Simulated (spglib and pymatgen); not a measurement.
Space group Fd-3m, origin choice 1 (No. 227); a = b = c = 11.940 Å, α = β = γ = 90.00°

```
atom  site  symmetry       x       y       z
----  ----  --------  ------  ------  ------
Hf     16d      .-3m  0.6250  0.6250  0.6250
Hf     48f      2.mm  0.0000  0.0000  0.1877
Co     32e       .3m  0.4024  0.4024  0.4024
```

Q: How many optical modes are there at Γ, of which symmetry, and which show in IR and Raman spectra?

A: Point group m-3m, 24 atoms in the primitive cell, 72 modes. Γ = 2A1g + 2Eg + 3T1g + 5T2g + 3A2u + 3Eu + 7T1u + 4T2u. Acoustic: T1u. IR active: 6T1u. Raman active: 2A1g + 2Eg + 5T2g. Silent: 3T1g + 3A2u + 3Eu + 4T2u. (Labels as in phonopy's character tables, standard setting.)

The structure is the DFT-relaxed one (GGA, GGA+U or r2SCAN) of Materials Project entry mp-1190841. Analysis: spglib and pymatgen, 0.01 Å.
